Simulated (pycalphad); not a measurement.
An equivalent pycalphad script:

```python
from pycalphad import Database, equilibrium, calculate, variables as v
import numpy as np
db = Database('COST507.tdb')
comps = ['AL', 'W', 'VA']
phases = ['AL12W', 'AL2W', 'AL4W', 'AL5W', 'AL77W23', 'AL7W3', 'BCC_A2', 'FCC_A1', 'LIQUID']
eq = equilibrium(db, comps, phases, {v.X('W'): 0.1237, v.T: np.arange(3050, 499, -50), v.P: 101325, v.N: 1}, output=['HM', 'SM'])
```

Computed with pycalphad from the COST 507 light-alloy database (1999), at 1 atm. No gas phase is included, though pure Al would boil below 3050 K. These are 1990s assessments: newer ones move some temperatures and phases. Amounts are mole fractions of atoms. Diffusion is slow at the low end, where real alloys seldom reach equilibrium.

Results at three of the temperatures:

```
T = 1700.00 K, P = 101325 Pa, N = 1 mol of atoms
G = -102042 J/mol, H = 51118 J/mol, S = 90.09 J/(mol K)  (SER reference)
chemical potentials (J/mol): Al -101920, W -102909
phase             fraction      x(Al)       x(W)
LIQUID              1.0000     0.8763     0.1237
```

```
T = 1200.00 K, P = 101325 Pa, N = 1 mol of atoms
G = -62274 J/mol, H = 23459 J/mol, S = 71.44 J/(mol K)  (SER reference)
chemical potentials (J/mol): Al -58034, W -92308
phase             fraction      x(Al)       x(W)
AL4W                0.6110     0.8000     0.2000
LIQUID              0.3890     0.9961     0.0039
```

```
T = 850.00 K, P = 101325 Pa, N = 1 mol of atoms
G = -39832 J/mol, H = 7860 J/mol, S = 56.11 J/(mol K)  (SER reference)
chemical potentials (J/mol): Al -33403, W -85373
phase             fraction      x(Al)       x(W)
AL5W                0.5212     0.8333     0.1667
AL12W               0.4788     0.9231     0.0769
```

Changes of the phase set, refined by bisection:

```json
[
 {"T (K)": "1602.6", "phases above": "LIQUID", "phases below": "AL4W + LIQUID"},
 {"T (K)": "1150 ± 1", "phases above": "AL4W + LIQUID", "phases below": "AL5W + LIQUID"},
 {"T (K)": "969.5", "phases above": "AL5W + LIQUID", "phases below": "AL12W + AL5W"}
]
```

Database names, with the compositions (at.%) that they take in these runs: AL4W: Al 80 W 20; AL5W: Al 83 W 17; AL12W: Al 92 W 8.
